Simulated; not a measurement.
# 7Li NMR of paramagnetic Li2MgCu2Si4O12

How far does Cu shift the 7Li, 29Si and 25Mg resonances of Li2MgCu2Si4O12 at 298 K?

Main program and level: unnamed code; DFT, PBEsol+U, plane-wave PAW, default files (PAW set soft_2), collinear spin, scalar-relativistic.

## Step 1: Set-up

The cell holds 21 atoms: 2 Cu, 4 Si, 1 Mg, 12 O and 2 Li. Cell: a = 5.261 Å, b = 5.768 Å, c = 7.549 Å, α = 84.5°, β = 80.1°, γ = 82.9°.

The cell is a computed entry of the Materials Project; it need not be the form that is stable at ambient conditions. The atoms were relaxed beforehand at this level of theory at fixed cell, with all moments parallel.

## Step 2: All moments parallel

The hyperfine field is read from the state with all Cu moments parallel, which stands for the saturated paramagnet. A Hubbard U holds the open shell closer to the ion than the plain functional does, which changes how much spin reaches the ligands.

Contents of input.yaml:

```yaml
crystal:
  lattice:
    - [5.261076, 0.0, 0.0]
    - [0.712944, 5.724078, 0.0]
    - [1.301439, 0.562409, 7.414892]
  atoms:
    - { symbol: Cu, position: [0.5069287327, 0.162643082, 0.8158022709], spin: 1.0 }
    - { symbol: Cu, position: [0.4930712673, 0.837356918, 0.1841977291], spin: 1.0 }
    - { symbol: Si, position: [0.7027441171, 0.219392283, 0.372530339] }
    - { symbol: Si, position: [0.2259182967, 0.4071322814, 0.1863766019] }
    - { symbol: Si, position: [0.7740817033, 0.5928677186, 0.8136233981] }
    - { symbol: Si, position: [0.2972558829, 0.780607717, 0.627469661] }
    - { symbol: Mg, position: [0.0, 0.0, 0.0] }
    - { symbol: O, position: [0.2708970687, 0.1999650763, 0.0498568669] }
    - { symbol: O, position: [0.7190793204, 0.1357515664, 0.5798503529] }
    - { symbol: O, position: [0.4246476435, 0.3618222192, 0.3374043407] }
    - { symbol: O, position: [0.7692585856, 0.3224277413, 0.8955679034] }
    - { symbol: O, position: [0.9325366157, 0.4023540073, 0.3138758344] }
    - { symbol: O, position: [0.0674633843, 0.5976459927, 0.6861241656] }
    - { symbol: O, position: [0.2307414144, 0.6775722587, 0.1044320966] }
    - { symbol: O, position: [0.5753523565, 0.6381777808, 0.6625956593] }
    - { symbol: O, position: [0.2809206796, 0.8642484336, 0.4201496471] }
    - { symbol: O, position: [0.7291029313, 0.8000349237, 0.9501431331] }
    - { symbol: O, position: [0.774223364, -0.0027174028, 0.2467036253] }
    - { symbol: O, position: [0.225776636, 1.0027174028, 0.7532963747] }
    - { symbol: Li, position: [0.0453546661, 0.2457562822, 0.6122544689] }
    - { symbol: Li, position: [0.9546453339, 0.7542437178, 0.3877455311] }
magnetization:
  spin_polarized: true
kpoints:
  mp_grid: { grid: [5, 4, 3] }
scf:
  lower_state_search: "off"
  occupations: { method: fermi_dirac, width: 0.02 }
hamiltonian:
  xc: pbesol
  hubbard: [{ species: Cu, l: d, u_eff: 6 }]
output:
  efg:
    contact_densities: true
    quadrupole_moments_barn: { Cu: -0.22, Mg: 0.1994, O: -0.02558, Li: -0.0401 }
  forces: false
  write_density: true
  write_potential: true
  elf: true
  volumetric_format: npy
```

Command:

```sh
dft run input.yaml --threads 4 --pin off --max-ram 16384MiB --backend cpu --events-out ev --progress --plain --runs-dir out
```

Numbers of over 12 decimals in the logs are rounded to 6 here.

Log:

```text
[a pick of lines, long numbers rounded; other set-up, energy and force rows are left out]
Functional definition: PBEsol
Crystal: 21 atoms, lattice volume = 223.298 Å³
Basis set: ecut = 420 eV, 4359 PW (Γ)
Symmetry: 2 space group operations
Magnetic group: BNS 2.4 (UNI 4), of the structure as read, at distance tolerance 6.1e-5 Å
k-points: 31 of 60
Functional: x = pbesol(κ = 0.804, μ = 0.123457), c = pbesol(β = 0.046)
SCF iter   1: F=—  HF=-24737.514452 eV  |F-HF|=—  |Δ(HF+E_count)|=         —  Δρ=1.14e-1 (↑4.44e-2 ↓1.14e-1)  dr2=5.48e1  dr2_m=4.24e0  M=0.101 μB ∫|m|=0.162 μB  β_m=0.30  ethr=3.10e-3  ⟨swp⟩=6.4  Hψ=23863  notcnv=0  defer=37
preconditioner: auto → Kerker (q_TF=auto, 2.530 Å⁻¹)  [metal: Δε(μ)=0.002 eV  Ē_g=16.385 eV  σ=0.020 eV  W_gap=0.03  n_scr=58 (ndim 8)  ℏωp=26.5 eV  f_vac=0.000  D(μ)=8.56/eV (n_scr^D=66)]
SCF iter   2: F=—  HF=-24729.798625 eV  |F-HF|=—  |Δ(HF+E_count)|=    7.72e0  Δρ=4.49e-2 (↑3.16e-2 ↓4.49e-2)  dr2=1.28e1  dr2_m=9.45e-1  M=1.388 μB ∫|m|=1.429 μB  β_m=0.30  ethr=3.10e-3  ⟨swp⟩=3.0  Hψ=11799  notcnv=0  defer=936
SCF iter   3: F=—  HF=-24727.790598 eV  |F-HF|=—  |Δ(HF+E_count)|=    2.01e0  Δρ=2.39e-2 (↑2.07e-2 ↓2.39e-2)  dr2=5.55e0  dr2_m=2.66e-1  M=1.903 μB ∫|m|=1.958 μB  β_m=0.30  ethr=3.10e-3  ⟨swp⟩=3.0  Hψ=10735  notcnv=0  defer=937
SCF iter   4: F=—  HF=-24727.199198 eV  |F-HF|=—  |Δ(HF+E_count)|=   5.91e-1  Δρ=1.66e-2 (↑1.23e-2 ↓1.66e-2)  dr2=1.97e0  dr2_m=1.23e-1  M=2.000 μB ∫|m|=2.079 μB  β_m=1.00  ethr=3.10e-3  ⟨swp⟩=2.8  Hψ=8478  notcnv=0  defer=942
SCF iter   5: F=—  HF=-24727.367174 eV  |F-HF|=—  |Δ(HF+E_count)|=   1.68e-1  Δρ=1.21e-2 (↑5.35e-3 ↓1.21e-2)  dr2=6.16e-1  dr2_m=4.86e-2  M=2.000 μB ∫|m|=2.159 μB  β_m=1.00  ethr=1.39e-3  ⟨swp⟩=3.0  Hψ=9179  notcnv=0  defer=938
SCF iter   6: F=—  HF=-24727.453689 eV  |F-HF|=—  |Δ(HF+E_count)|=   8.65e-2  Δρ=7.32e-3 (↑5.23e-3 ↓7.32e-3)  dr2=3.52e-1  dr2_m=8.04e-3  M=2.000 μB ∫|m|=2.168 μB  β_m=1.00  ethr=4.34e-4  ⟨swp⟩=2.1  Hψ=5621  notcnv=0  defer=936
SCF iter   7: F=—  HF=-24727.576269 eV  |F-HF|=—  |Δ(HF+E_count)|=   1.23e-1  Δρ=1.14e-2 (↑6.63e-3 ↓1.14e-2)  dr2=3.92e-1  dr2_m=1.39e-2  M=2.000 μB ∫|m|=2.155 μB  β_m=0.30  ethr=2.48e-4  ⟨swp⟩=3.0  Hψ=8358  notcnv=0  defer=936
SCF iter   8: F=—  HF=-24727.627841 eV  |F-HF|=—  |Δ(HF+E_count)|=   5.16e-2  Δρ=3.13e-3 (↑3.13e-3 ↓1.91e-3)  dr2=6.77e-2  dr2_m=2.73e-3  M=2.000 μB ∫|m|=2.166 μB  β_m=1.00  ethr=2.48e-4  ⟨swp⟩=2.1  Hψ=7024  notcnv=0  defer=1003
SCF iter   9: F=—  HF=-24727.704430 eV  |F-HF|=—  |Δ(HF+E_count)|=   7.66e-2  Δρ=3.07e-3 (↑2.55e-3 ↓3.07e-3)  dr2=5.43e-2  dr2_m=1.87e-4  M=2.000 μB ∫|m|=2.162 μB  β_m=0.30  ethr=4.77e-5  ⟨swp⟩=3.0  Hψ=9094  notcnv=0  defer=1009
SCF iter  10: F=—  HF=-24727.722359 eV  |F-HF|=—  |Δ(HF+E_count)|=   1.79e-2  Δρ=1.31e-3 (↑1.31e-3 ↓1.16e-3)  dr2=6.00e-3  dr2_m=1.97e-3  M=2.000 μB ∫|m|=2.165 μB  β_m=1.00  ethr=3.82e-5  ⟨swp⟩=2.0  Hψ=5868  notcnv=0  defer=1011
[...]
SCF iter  20: F=—  HF=-24727.820634 eV  |F-HF|=—  |Δ(HF+E_count)|=   2.68e-5  Δρ=2.80e-5 (↑2.59e-5 ↓2.80e-5)  dr2=1.73e-5  dr2_m=8.29e-8  M=2.000 μB ∫|m|=2.155 μB  β_m=0.84  ethr=7.23e-8  ⟨swp⟩=2.0  Hψ=7339  notcnv=0  defer=1015
SCF iter  21: F=—  HF=-24727.820427 eV  |F-HF|=—  |Δ(HF+E_count)|=   2.07e-4  Δρ=1.51e-5 (↑1.32e-5 ↓1.51e-5)  dr2=3.36e-6  dr2_m=1.74e-8  M=2.000 μB ∫|m|=2.155 μB  β_m=0.92  ethr=1.22e-8  ⟨swp⟩=2.2  Hψ=7103  notcnv=0  defer=1015
SCF iter  22: F=—  HF=-24727.820427 eV  |F-HF|=—  |Δ(HF+E_count)|=   1.44e-7  Δρ=8.50e-6 (↑7.06e-6 ↓8.50e-6)  dr2=5.96e-7  dr2_m=9.70e-9  M=2.000 μB ∫|m|=2.156 μB  β_m=0.88  ethr=2.37e-9  ⟨swp⟩=2.0  Hψ=7536  notcnv=0  defer=1015
SCF iter  23: F=—  HF=-24727.820427 eV  |F-HF|=—  |Δ(HF+E_count)|=   4.80e-8  Δρ=4.12e-6 (↑3.05e-6 ↓4.12e-6)  dr2=1.98e-7  dr2_m=2.74e-9  M=2.000 μB ∫|m|=2.156 μB  β_m=0.94  ethr=4.19e-10  ⟨swp⟩=2.0  Hψ=8129  notcnv=0  defer=1015
iter 24 met the thresholds in force, and the SCF goes on: an eigenvalue changes by 0.87 meV, over its tolerance of 0.50 meV (output.eigenvalues, Limitations)
SCF iter  24: F=-24727.820427 eV  HF=-24727.820427 eV  |F-HF|=3.63e-8  |Δ(HF+E_count)|=   1.97e-8  Δρ=4.13e-6 (↑1.16e-6 ↓4.13e-6)  dr2=6.28e-8  dr2_m=7.00e-9  M=2.000 μB ∫|m|=2.156 μB  β_m=0.97  ethr=7.04e-11  ⟨swp⟩=12.0  Hψ=23882  notcnv=0
iter 25 met the thresholds in force, and the SCF goes on: an eigenvalue changes by 0.29 meV, over its tolerance of 0.07 meV (output.eigenvalues, Limitations)
SCF iter  25: F=-24727.820427 eV  HF=-24727.820427 eV  |F-HF|=1.78e-8  |Δ(HF+E_count)|=   1.83e-9  Δρ=1.42e-6 (↑1.13e-6 ↓1.42e-6)  dr2=1.90e-8  dr2_m=1.02e-10  M=2.000 μB ∫|m|=2.156 μB  β_m=1.00  ethr=4.42e-11  ⟨swp⟩=1.0  Hψ=13399  notcnv=0
SCF iter  26: F=-24727.820427 eV  HF=-24727.820427 eV  |F-HF|=1.59e-7  |Δ(HF+E_count)|=   3.33e-8  Δρ=5.78e-6 (↑3.10e-6 ↓5.78e-6)  dr2=1.48e-7  dr2_m=5.06e-9  M=2.000 μB ∫|m|=2.156 μB  β_m=1.00  ethr=1.34e-11  ⟨swp⟩=3.2  Hψ=11052  notcnv=0  κ⁻¹=1.0e0(r=1)
SCF iter  27: F=-24727.820427 eV  HF=-24727.820427 eV  |F-HF|=3.15e-9  |Δ(HF+E_count)|=   3.69e-8  Δρ=6.64e-7 (↑4.57e-7 ↓6.64e-7)  dr2=3.16e-9  dr2_m=4.31e-11  M=2.000 μB ∫|m|=2.156 μB  ethr=1.34e-11  ⟨swp⟩=1.0  Hψ=15163  notcnv=0
SCF 1 converged in 27 iterations: F = -24727.820427 eV  dr2 = 3.16e-9
SCF converged after 27 iterations
[...]
atom   3  Si V_zz =    -2.802329   η = 0.6855   by run symmetry: allowed
            electrostatic potential = -1357.466704 V   contact ρ = 12753.261189 e/Å³   contact ρ_s (e/Å³): all electrons +0.099711, valence +0.101403
  atom   4  Si V_zz =    -3.493000   η = 0.5316   by run symmetry: allowed
            electrostatic potential = -1357.341917 V   contact ρ = 12753.298771 e/Å³   contact ρ_s (e/Å³): all electrons +0.038630, valence +0.040622
  atom   5  Si V_zz =    -3.493000   η = 0.5316   by run symmetry: allowed
            electrostatic potential = -1357.341917 V   contact ρ = 12753.298771 e/Å³   contact ρ_s (e/Å³): all electrons +0.038630, valence +0.040622
  atom   6  Si V_zz =    -2.802329   η = 0.6855   by run symmetry: allowed
            electrostatic potential = -1357.466704 V   contact ρ = 12753.261189 e/Å³   contact ρ_s (e/Å³): all electrons +0.099711, valence +0.101403
  atom   7  Mg V_zz =    +2.062135   η = 0.4356   by run symmetry: allowed   C_q = +9.9425 MHz
            electrostatic potential = -1102.421228 V   contact ρ = 7761.397318 e/Å³   contact ρ_s (e/Å³): all electrons -0.029615, valence -0.028715
  atom   8  O  V_zz =    +6.072041   η = 0.5801   by run symmetry: allowed   C_q = -3.7557 MHz
            electrostatic potential = -621.225720 V   contact ρ = 2141.832720 e/Å³   contact ρ_s (e/Å³): all electrons +0.523875, valence +0.616884
  atom   9  O  V_zz =    +7.042095   η = 0.5835   by run symmetry: allowed   C_q = -4.3557 MHz
            electrostatic potential = -621.721121 V   contact ρ = 2141.881616 e/Å³   contact ρ_s (e/Å³): all electrons +0.619971, valence +0.716757
  atom  10  O  V_zz =    +8.832371   η = 0.2752   by run symmetry: allowed   C_q = -5.4630 MHz
            electrostatic potential = -620.782120 V   contact ρ = 2140.598492 e/Å³   contact ρ_s (e/Å³): all electrons -0.016610, valence -0.016639
  atom  11  O  V_zz =    -5.940558   η = 0.9133   by run symmetry: allowed   C_q = +3.6744 MHz
            electrostatic potential = -621.448335 V   contact ρ = 2142.248752 e/Å³   contact ρ_s (e/Å³): all electrons +0.393199, valence +0.518434
  atom  12  O  V_zz =    +8.042236   η = 0.4401   by run symmetry: allowed   C_q = -4.9743 MHz
            electrostatic potential = -620.569334 V   contact ρ = 2140.687064 e/Å³   contact ρ_s (e/Å³): all electrons +0.046507, valence +0.066400
  atom  13  O  V_zz =    +8.042236   η = 0.4401   by run symmetry: allowed   C_q = -4.9743 MHz
            electrostatic potential = -620.569334 V   contact ρ = 2140.687064 e/Å³   contact ρ_s (e/Å³): all electrons +0.046507, valence +0.066400
  atom  14  O  V_zz =    -5.940558   η = 0.9133   by run symmetry: allowed   C_q = +3.6744 MHz
            electrostatic potential = -621.448335 V   contact ρ = 2142.248752 e/Å³   contact ρ_s (e/Å³): all electrons +0.393199, valence +0.518434
  atom  15  O  V_zz =    +8.832371   η = 0.2752   by run symmetry: allowed   C_q = -5.4630 MHz
            electrostatic potential = -620.782120 V   contact ρ = 2140.598492 e/Å³   contact ρ_s (e/Å³): all electrons -0.016610, valence -0.016639
  atom  16  O  V_zz =    +7.042095   η = 0.5835   by run symmetry: allowed   C_q = -4.3557 MHz
            electrostatic potential = -621.721121 V   contact ρ = 2141.881616 e/Å³   contact ρ_s (e/Å³): all electrons +0.619971, valence +0.716757
  atom  17  O  V_zz =    +6.072041   η = 0.5801   by run symmetry: allowed   C_q = -3.7557 MHz
            electrostatic potential = -621.225720 V   contact ρ = 2141.832720 e/Å³   contact ρ_s (e/Å³): all electrons +0.523875, valence +0.616884
  atom  18  O  V_zz =    +5.674353   η = 0.6444   by run symmetry: allowed   C_q = -3.5097 MHz
            electrostatic potential = -621.225628 V   contact ρ = 2141.437461 e/Å³   contact ρ_s (e/Å³): all electrons +0.446407, valence +0.548117
  atom  19  O  V_zz =    +5.674353   η = 0.6444   by run symmetry: allowed   C_q = -3.5097 MHz
            electrostatic potential = -621.225628 V   contact ρ = 2141.437461 e/Å³   contact ρ_s (e/Å³): all electrons +0.446407, valence +0.548117
  atom  20  Li V_zz =    +0.188797   η = 0.5388   by run symmetry: allowed   C_q = -0.1831 MHz
            electrostatic potential = -169.187530 V   contact ρ = 92.946662 e/Å³   contact ρ_s (e/Å³): all electrons -0.001914, valence -0.001914
  atom  21  Li V_zz =    +0.188797   η = 0.5388   by run symmetry: allowed   C_q = -0.1831 MHz
            electrostatic potential = -169.187530 V   contact ρ = 92.946662 e/Å³   contact ρ_s (e/Å³): all electrons -0.001914, valence -0.001914
--- Band table (eV; the first three rows and the last of 62) ---
  k-point 0 ↑: bands = ["-105.8943", "-105.8943", "-66.4665", "-63.8529", "-63.8528", "-63.7912", "-63.7906", "-62.5393", "-62.5385", "-36.9880", "-36.9856", "-33.4408", "-33.4148", "-33.4044", "-13.9664", "-13.7205", "-12.3805", "-12.3733", "-12.1037", "-12.0668", "-12.0656", "-11.6892", "-11.6090", "-11.3305", "-11.2266", "-11.1956", "-3.0127", "-3.0031", "-1.3272", "-1.2784", "-0.8241", "-0.2667", "-0.0948", "-0.0 [...]
  k-point 1 ↑: bands = ["-105.8943", "-105.8943", "-66.4665", "-63.8529", "-63.8528", "-63.7912", "-63.7906", "-62.5393", "-62.5385", "-36.9880", "-36.9855", "-33.4408", "-33.4148", "-33.4044", "-13.9129", "-13.7733", "-12.3852", "-12.3729", "-12.1545", "-12.1406", "-11.9844", "-11.7016", "-11.5378", "-11.3433", "-11.2283", "-11.1845", "-3.0980", "-3.0299", "-1.1924", "-1.0254", "-0.8760", "-0.2904", "-0.2393", "-0.1 [...]
  k-point 2 ↑: bands = ["-105.8944", "-105.8943", "-66.4665", "-63.8529", "-63.8528", "-63.7912", "-63.7906", "-62.5393", "-62.5385", "-36.9877", "-36.9858", "-33.4408", "-33.4148", "-33.4044", "-13.9207", "-13.7348", "-12.3773", "-12.3719", "-12.2170", "-12.1614", "-11.9538", "-11.7004", "-11.5035", "-11.3482", "-11.2427", "-11.2177", "-3.0467", "-2.9950", "-1.2217", "-1.1795", "-0.7790", "-0.3110", "-0.1516", "-0.1 [...]
  k-point 30 ↓: bands = ["-104.9836", "-104.9835", "-66.4669", "-62.6930", "-62.6929", "-62.6579", "-62.6573", "-62.1887", "-62.1879", "-36.9881", "-36.9862", "-33.4412", "-33.4146", "-33.4048", "-13.4648", "-13.4049", "-13.0952", "-12.9838", "-11.9156", "-11.8531", "-11.7028", "-11.5724", "-11.3726", "-11.2870", "-11.0947", "-11.0229", "-2.2080", "-2.0805", "-1.3484", "-1.2243", "-0.2758", "-0.0808", "0.2464", "0.48 [...]
Occupation matrices written to <dir>
[key lines of the parts left out:]
Magnetization: 2.0000 μB (72.0000 up, 70.0000 down)
Free energy (F): -24727.820427 eV
Fermi energy:    6.619294 eV
```

It took 66 s on 4 threads of Arm Neoverse V2, shared host; peak memory 1.7 GiB; 4.3 min of CPU time.

The cell holds 2.00 μB on 2 Cu, so S = 0.50. The contact field is B = (2μ₀/3) μB ρ_s, 7.769 T for 1 e/Å³, and A_iso = γB/(2πS) sums over all ions. The valence part leaves out the polarisation of the shells that the files keep in the core (H has none; for Li and Na most or all inner electrons count as valence):

| site | atom | atoms in cell | links to Cu | field (T) | valence part (T) | A_iso (MHz) |
| --- | --- | --- | --- | --- | --- | --- |
| Li | 20 | 2 | 2 Cu through links of 88° (1) and 103° (2) | -0.0149 | -0.0149 | -0.492 |
| Si(1) | 3 | 2 | 2 Cu through links of 120° (1) and 139° (1) | 0.775 | 0.788 | -13.1 |
| Si(2) | 4 | 2 | 3 Cu through links of 111 to 113° (2) and 131° (1) | 0.300 | 0.316 | -5.08 |
| Mg | 7 | 1 | 4 Cu through links of 88 to 96° (4) and 97° (4) | -0.230 | -0.223 | 1.20 |
| O(1) | 8 | 2 | bonded to 2 Cu at 1.99 to 2.48 Å | 4.07 | 4.79 | -47.0 |
| O(2) | 9 | 2 | bonded to 1 Cu at 1.94 Å | 4.82 | 5.57 | -55.6 |
| O(3) | 10 | 2 | nearest Cu at 2.91 Å | -0.129 | -0.129 | 1.49 |
| O(4) | 11 | 2 | bonded to 1 Cu at 1.96 Å | 3.05 | 4.03 | -35.3 |
| O(5) | 12 | 2 | no Cu within 3.2 Å | 0.361 | 0.516 | -4.17 |
| O(6) | 18 | 2 | bonded to 1 Cu at 1.98 Å | 3.47 | 4.26 | -40.1 |

Spin density in the ac plane at fractional y = 0.219, with atoms of Si and O and Li within 0.2 Å of it.

Values in units of 1e-1 e/Å³, 21 rows by 15 columns, each cell a mean:
```
 0.0  0.0  0.0  0.1  0.3  0.1  0.0  0.0  0.0  0.0  0.0  0.0  0.0  0.0  0.0
 0.0  0.0  0.0  0.0  0.0  0.1  0.7  0.4  0.0  0.0  0.1  0.2  0.1  0.0  0.0
 0.0  0.0  0.0  0.0  0.0  0.2  2.2  3.5  2.8  1.1  0.0  0.2  0.1  0.0  0.0
 0.0  0.0  0.0  0.0  0.0 -0.1  1.2  6.4  7.9  2.5  0.1  0.0  0.1  0.0  0.0
 0.0  0.0  0.0  0.0  0.0  0.0  0.2  2.1  3.5  0.6  0.0  0.0  0.0  0.0  0.0
 0.0  0.0  0.0  0.0  0.0  0.0 -0.1  0.2  1.0  0.3  0.0  0.0  0.0  0.0  0.0
 0.0  0.0  0.0  0.0  0.0  0.0  0.0  0.0  0.0  0.0  0.0  0.0  0.0  0.0  0.0
 0.0  0.0  0.0  0.0  0.0  0.0  0.0  0.0  0.0  0.2  0.4  0.2  0.0  0.0  0.0
 0.0  0.0  0.0  0.0  0.0  0.0  0.0  0.0  0.1  0.2  0.4  0.1  0.0  0.0  0.0
 0.0  0.0  0.0  0.0  0.0  0.0  0.0  0.0  0.0  0.0  0.0  0.1  0.0  0.0  0.0
 0.0  0.0  0.0  0.0  0.0  0.0  0.0  0.0  0.0  0.0  0.0  0.1  0.1  0.0  0.0
 0.0  0.0  0.0  0.0  0.0  0.0  0.0  0.0  0.0  0.0  0.0  0.1  0.1  0.0  0.0
 0.0  0.0  0.0  0.0  0.0  0.0  0.0  0.0  0.0  0.0  0.0  0.0  0.0  0.0  0.0
 0.0  0.0  0.0  0.0  0.0  0.0  0.0  0.0  0.0  0.0  0.0  0.0  0.0  0.0  0.0
 0.0  0.0  0.0  0.0  0.0  0.0  0.0  0.0  0.0  0.0  0.0  0.0  0.0  0.0  0.0
 0.0  0.0  0.0  0.0  0.0  0.0  0.0  0.0  0.0  0.0  0.0  0.0  0.0  0.0  0.0
 0.0  0.0  0.1  0.1  0.0  0.0  0.0  0.0  0.0  0.0  0.0  0.0  0.0  0.0  0.0
 0.0  0.1  0.2  0.2  0.1  0.0  0.0  0.0  0.0  0.0  0.0  0.0  0.0  0.0  0.0
 0.0  0.1  0.2  0.5  0.2  0.0  0.0  0.0  0.0  0.0  0.0  0.0  0.0  0.0  0.0
 0.0  0.0  0.1  0.5  0.8  0.5  0.1  0.0  0.0  0.0  0.0  0.0  0.0  0.0  0.0
 0.0  0.0  0.0  0.3  1.5  1.1  0.2  0.0  0.0  0.0  0.0  0.0  0.0  0.0  0.0
```
Columns run along a (5.3 Å), rows up along c (7.5 Å). Atoms in or near the plane, at fractional coordinates: Si at (0.70, 0.37), O at (0.27, 0.05), Li at (0.05, 0.61).

(Continued in part 2 of 2.)

[Logs are printed without paths, hosts, clocks, repeated set-up lines and the standing remarks that a program may print on its own settings, such as how far it seeks lower states.]

[Hosts, paths, dates, database ids (printed as entryN), source tags and the programs' standing remarks are cut or masked in the printed files.]
